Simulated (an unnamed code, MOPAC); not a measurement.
System: H2B (anion, charge -1), singlet: symmetric bend, bond length relaxed. Scanned: H-B-H angle. Other coordinates (B-H bond length) were minimised at PBE0/def2-TZVP. Each profile is relative to its own lowest point.

| a / ° | A | B | C |
|---|---|---|---|
| 180 | — | 106.5 | 79.2 |
| 167.76 | 298.2 | 102.2 | 77.2 |
| 161.71 | 254.3 | 95.9 | 72.9 |
| 150.53 | 179.0 | 75.2 | 58.0 |
| 139.12 | 113.4 | 49.1 | 38.2 |
| 129.31 | 67.9 | 28.3 | 21.7 |
| 121.07 | 38.1 | 14.2 | 10.2 |
| 109.08 | 9.3 | 1.6 | 0.4 |
| 100.87 | 0.0 | 0.0 | 0.0 |
| 90.51 | 1.4 | 7.5 | 8.5 |
| 79.41 | 21.4 | 28.6 | 30.1 |
| 70.55 | 52.7 | 56.0 | 57.0 |
| 60 | 108.8 | 100.6 | 100.2 |

Energies in kJ/mol.

Question: Match the curves with the methods AM1, restricted, heats of formation (MOPAC 23.2.5); CASSCF(6,6)/aug-cc-pVDZ (unnamed code); CCSDT(Q) on RHF/aug-cc-pVDZ, frozen core (unnamed code).

Answer: A is AM1; B is CASSCF(6,6)/aug-cc-pVDZ; C is CCSDT(Q)/aug-cc-pVDZ.

Dashes: no converged value, or the column stops at the first point that the program doubted or that broke a chosen test of continuity, which isn't proof of a fault.
